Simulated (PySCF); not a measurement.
Gas-phase reaction: 3 SiHF + 2 SiH4 ⇌ i-Si4H10 + SiHF3

Method: PySCF energies plus ideal-gas RRHO corrections (1 bar). † marks an energy on the PBE0/def2-TZVP geometry and frequencies; other levels use their own. MP2 freezes the core. 6-31G* has spherical d functions here. All species are closed-shell singlets. B3LYP is the form with VWN-RPA correlation. SiHF: computed as isolated molecules; such fragments, hydroxides, amides, oligomers or adducts are transient or little studied in the gas. MP2 isn't extrapolated to the basis-set limit.

```tsv
level	ΔH°(298 K), kJ
B3LYP/6-31G*	-607
M06-2X/def2-TZVP†	…
MP2/def2-TZVPP†	-683
PBE/def2-SVP	…
PBE0/def2-TZVP	-688
r2SCAN/def2-TZVP†	…
ωB97M-V/def2-TZVP†	-619
```

Complete the blanks.


- M06-2X/def2-TZVP†, ΔH°(298 K), kJ: -645
- PBE/def2-SVP, ΔH°(298 K), kJ: -655
- r2SCAN/def2-TZVP†, ΔH°(298 K), kJ: -720
